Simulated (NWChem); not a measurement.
# CH$_{8}$OSi$_{2}$; SMILES [SiH3]CO[SiH3]

```xyz
12

Si     0.1469    -2.1871     0.0000
C     -0.6579    -0.4666     0.0000
O      0.3607     0.5108     0.0000
Si     0.0490     2.1499     0.0000
H     -0.9287    -3.2277     0.0000
H      0.9931    -2.3543    -1.2180
H      0.9931    -2.3543     1.2180
H     -1.3165    -0.3697    -0.8866
H     -1.3165    -0.3697     0.8866
H     -0.7374     2.5386     1.2133
H      1.3700     2.8321     0.0000
H     -0.7374     2.5386    -1.2133
```
Atoms are numbered in this order, from 1.

Computed with NWChem. Medium grid unless said otherwise, to which SCAN and Minnesota functionals are sensitive. The geometry was optimised at PBE0/def2-SVP. Level r2SCAN/def2-SVPD: single points from the atomic guess with DIIS by default; each run changes one setting, and all converged runs end within 0.3 mHa of each other.

| setting | SCF iterations |
|---|---|
| defaults | 8 |
| level shift of 0.5 Ha throughout | 12 |
| core-Hamiltonian guess | 13 |
| 70 % damping for 30 cycles | 30 |
| no level shifting | 8 |
| DIIS on 3 Fock matrices | 9 |
